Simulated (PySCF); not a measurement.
Gas-phase reaction: In₂O + NO + 4 Cl ⇌ 2 InCl₂ + NO₂

Computed with PySCF and rigid-rotor harmonic-oscillator thermochemistry at 1 bar. † marks an energy on the PBE0/def2-TZVP geometry and frequencies; other levels use their own. MP2 and CCSD(T) freeze the core. Open shells (unrestricted): NO (multiplicity 2, electronic degeneracy 4), Cl (multiplicity 2, electronic degeneracy 6), InCl₂ (multiplicity 2), NO₂ (multiplicity 2); the rest are closed-shell singlets. Spin-orbit splitting is ignored; it lowers the true energy and changes the entropy of NO, Cl. In: scalar-relativistic def2 core potential, no spin-orbit coupling. InCl₂: computed as isolated molecules; such fragments, hydroxides, amides, oligomers or adducts are transient or little studied in the gas. MP2 isn't extrapolated to the basis-set limit; its ΔH°(298 K) is -759.4 kJ in def2-SVP and -784.2 kJ in def2-TZVPP. CCSD(T) isn't extrapolated to the basis-set limit; its ΔH°(298 K) is -683.1 kJ in def2-SVP and -727.4 kJ in def2-TZVPP. The harmonic model lacks anharmonicity and excited electronic states, which grow with temperature; levels with a mode under 35 cm⁻¹ are left out. Soft modes under 120 cm⁻¹ make the harmonic entropy rough for In₂O, InCl₂. Warning, large T1 diagnostic: In₂O (CCSD(T)/def2-TZVPP†).

| level | ΔE electronic, kJ | ΔH°(298 K), kJ | ΔS°(298 K), J/K | ΔG°(1400 K), kJ |
|---|---|---|---|---|
| BLYP/def2-TZVP† | -767 | -763 | -321 | -296 |
| CCSD(T)/def2-SVP† | -687 | -683 | -321 | -216 |
| CCSD(T)/def2-TZVPP† | -732 | -727 | -321 | -261 |
| HF/def2-TZVP† | -510 | -506 | -321 | -39 |
| MP2/def2-SVP† | -764 | -759 | -321 | -293 |
| MP2/def2-TZVPP† | -788 | -784 | -321 | -317 |
| PBE/def2-SVP | -907 | -903 | -322 | -435 |
| PBE0/def2-SVP† | -855 | -851 | -321 | -384 |
| r2SCAN/def2-TZVP† | -881 | -877 | -321 | -410 |
ΔH° is lowest at PBE/def2-SVP and highest at HF/def2-TZVP†. No reference value is set beside these.
